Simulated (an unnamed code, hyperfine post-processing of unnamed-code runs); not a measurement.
# NaZr2VF11: working out a paramagnetic 23Na shift

A spin-polarised calculation (DFT, PBEsol+U, plane-wave PAW, default files (PAW set soft_2), collinear spin, scalar-relativistic; the unnamed code) with all V moments parallel (S = 1.5 each) puts a spin density ρ↑ − ρ↓ of 0.001497 e/Å³, counted along the moments, at one Na nucleus (2 V through links of 106° (4)). Take g = 2, spin-only moments and Θ = 0 K (a pure Curie law); γ/2π of 23Na is 11.2688 MHz/T.

**Task.** Find the contact field, the hyperfine constant and the contact shift at 340 K and 270 K, supposing that the crystal is a paramagnet with these local moments at both.

1. A spin density ρ_s carries a moment density μB ρ_s, and the contact field is B_c = (2μ₀/3) μB ρ_s. For 1 e/Å³ that is 7.769 T, so B_c = 0.01163 T.

2. With H = A S·I summed over the ions, A = γB_c/(2πS) = 11.2688 × 0.01163 / 1.5 = 0.0874 MHz.

3. In a field B0 the paramagnet reaches only a fraction of saturation, M/M_sat = g μB (S + 1) B0 / [3 k_B (T − Θ)]. At 340 K this is 3.2927e-03 per tesla, or 3.85 % at 11.7 T.

4. The shift is that fraction of B_c over B0, so B0 drops out: δ = 0.01163 × 3.2927e-03 × 10⁶ = 38 ppm at 340 K.

5. At 270 K it scales by (340 − Θ)/(270 − Θ) = 1.259, to 48 ppm.

6. The sign says that the spin at the nucleus is parallel to the V moments, as where half-filled orbitals delocalise onto the site. Over this level and the 2 others of the session's ladder with the same moment and an open gap (any hybrids aside), the field runs from 0.0113 to 0.0132 T. Orbital and pseudocontact parts are not included.

Measured cost of this study's runs, whether or not they are used above (unnamed code, NaZr2VF11, 15 atoms), all on 4 threads of Intel Xeon Platinum 8488C (Sapphire Rapids), shared host:

| run | level | charge | k-mesh | cutoff | runs | wall time |
| --- | --- | --- | --- | --- | --- | --- |
| relaxation of atoms and fields at the nuclei | PBEsol+U, spin-polarised | 0 | 4×4×3 | 420 eV | 1 | 25 s |
| SCF and fields at the nuclei | PBEsol+U, spin-polarised | 0 | 5×5×4 | 420 eV | 2 | 19 to 22 s each |
| SCF and fields at the nuclei | r2SCAN+U, spin-polarised | 0 | 5×5×4 | 500 eV | 1 | 37 s |
| SCF and fields at the nuclei (altered settings) | PBEsol+U, spin-polarised | -1 | 5×5×4 | 420 eV | 1 | 39 s |
| SCF and fields at the nuclei (altered settings) | PBEsol+U, spin-polarised | 0 | 5×5×4 | 420 eV | 1 | 22 s |

[Hosts, paths, dates, database ids (printed as entryN), source tags and the programs' standing remarks are cut or masked in the printed files.]
